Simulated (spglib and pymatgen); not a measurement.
```
CELL_PARAMETERS angstrom
      6.65930     0.00000     0.00000
      0.00000     6.65930     0.00000
      0.00000     0.00000     4.55250
ATOMIC_POSITIONS crystal
  Li 0.75000 0.25000 0.50000
  Li 0.25000 0.25000 0.50000
  Li 0.25000 0.75000 0.50000
  Li 0.75000 0.75000 0.50000
  Ti 0.00000 0.50000 0.10436
  Ti 0.50000 0.00000 0.89564
  Ge 0.50000 0.50000 0.00000
  Ge 0.00000 0.00000 0.00000
  O  0.50000 0.71357 0.76850
  O  0.78643 0.00000 0.76850
  O  0.50000 0.28643 0.76850
  O  0.21357 0.00000 0.76850
  O  0.00000 0.78643 0.23150
  O  0.28643 0.50000 0.23150
  O  0.00000 0.21357 0.23150
  O  0.71357 0.50000 0.23150
  O  0.50000 0.00000 0.27261
  O  0.00000 0.50000 0.72739
```

Task: Convert this structure to an XYZ file.

Result: 
```xyz
18
Lattice="6.6593 0.0000 0.0000 0.0000 6.6593 0.0000 0.0000 0.0000 4.5525" Properties=species:S:1:pos:R:3 pbc="T T T"
Li     4.9945     1.6648     2.2763
Li     1.6648     1.6648     2.2763
Li     1.6648     4.9945     2.2763
Li     4.9945     4.9945     2.2763
Ti     0.0000     3.3296     0.4751
Ti     3.3296     0.0000     4.0774
Ge     3.3296     3.3296     0.0000
Ge     0.0000     0.0000     0.0000
O      3.3296     4.7519     3.4986
O      5.2371     0.0000     3.4986
O      3.3296     1.9074     3.4986
O      1.4222     0.0000     3.4986
O      0.0000     5.2371     1.0539
O      1.9074     3.3296     1.0539
O      0.0000     1.4222     1.0539
O      4.7519     3.3296     1.0539
O      3.3296     0.0000     1.2411
O      0.0000     3.3296     3.3114
```

Structure: Materials Project mp-13182, relaxed with DFT. Worked out with spglib and pymatgen to 0.01 Å.
